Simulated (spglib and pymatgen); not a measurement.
**Sm₅Bi₃ structure problem**

The cell below is in an arbitrary setting: basis, origin, orientation and order of atoms are not standard.

```
CELL_PARAMETERS angstrom
    -10.05051     6.24019     5.12408
    -17.77775    -1.86359    -0.16343
      4.64378    -6.37728     2.98751
ATOMIC_POSITIONS crystal
  Bi 0.51194 0.93787 0.16781
  Bi 0.60537 0.08820 0.93891
  Bi 0.64988 0.78745 0.65533
  Bi 0.99946 0.93787 0.65533
  Bi 0.16236 0.78745 0.16781
  Bi 0.55645 0.63712 0.93891
  Bi 0.66236 0.28745 0.53351
  Bi 0.49946 0.43787 0.02103
  Bi 0.05645 0.13712 0.24993
  Bi 0.01194 0.43787 0.53351
  Bi 0.14988 0.28745 0.02103
  Bi 0.10537 0.58820 0.24993
  Sm 0.83787 0.54771 0.84355
  Sm 0.70797 0.17761 0.84355
  Sm 0.07639 0.61718 0.86711
  Sm 0.30985 0.88372 0.18076
  Sm 0.79099 0.90258 0.68729
  Sm 0.20797 0.67761 0.72931
  Sm 0.45385 0.54771 0.45953
  Sm 0.87083 0.32274 0.50155
  Sm 0.08543 0.10814 0.86711
  Sm 0.85197 0.84160 0.18076
  Sm 0.35197 0.34160 0.00808
  Sm 0.33787 0.04771 0.72931
  Sm 0.95385 0.04771 0.34529
  Sm 0.32395 0.17761 0.45953
  Sm 0.37083 0.82274 0.68729
  Sm 0.57639 0.11718 0.32173
  Sm 0.82395 0.67761 0.34529
  Sm 0.58543 0.60814 0.32173
  Sm 0.29099 0.40258 0.50155
  Sm 0.80985 0.38372 0.00808
```

Task: Reduce this cell to its standard setting and name the space group.

Result: Orthorhombic, point group mmm, Pearson symbol oP32; the primitive cell holds 32 atoms. Sites, in one of the equivalent choices of origin:

Space group Pnma (No. 62); a = 12.3830 Å, b = 9.7493 Å, c = 8.4356 Å, α = β = γ = 90.00°

```csv
atom,site,symmetry,x,y,z
Sm,8d,1,0.4351,0.0580,0.3071
Sm,4c,.m.,0.0045,0.7500,0.4773
Sm,4c,.m.,0.2289,0.7500,0.1637
Sm,4c,.m.,0.2101,0.2500,0.1571
Bi,8d,1,0.1748,0.0062,0.4328
Bi,4c,.m.,0.0245,0.2500,0.9055
```

Coordinates from mp-1202229 of the Materials Project (computed, not measured). Analysis: spglib and pymatgen, 0.01 Å.
